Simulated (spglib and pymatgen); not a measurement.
GdTaO$_{4}$: a form to analyse

Space group C2/c (No. 15); a = 7.0546 Å, b = 11.0751 Å, c = 5.0884 Å, α = 90.00°, β = 130.25°, γ = 90.00°

```json
[
 {"atom": "Gd", "site": "4e", "symmetry": "2", "x": "0.0000", "y": "0.6321", "z": "0.2500"},
 {"atom": "Ta", "site": "4e", "symmetry": "2", "x": "0.0000", "y": "0.1003", "z": "0.2500"},
 {"atom": "O", "site": "8f", "symmetry": "1", "x": "0.2389", "y": "0.0314", "z": "0.7094"},
 {"atom": "O", "site": "8f", "symmetry": "1", "x": "0.1550", "y": "0.2089", "z": "0.1610"}
]
```

**Question.** With the formal charges Gd +3, Ta +5, O -2, give the electrostatic site potentials and the Ewald energy per formula unit.

**Answer.** Ewald energy -271.58 eV per GdTaO4 (-26204 kJ/mol). Potentials: Gd (4e) -32.34 V, Ta (4e) -50.83 V, O (8f at 0.239, 0.031, 0.709) 25.16 V, O (8f at 0.155, 0.209, 0.161) 22.84 V (zero of potential: the cell average). This is the point-charge term alone, without repulsion, polarisation or covalency.

Coordinates from mp-5575 of the Materials Project (computed, not measured). Analysis: spglib and pymatgen, 0.01 Å.
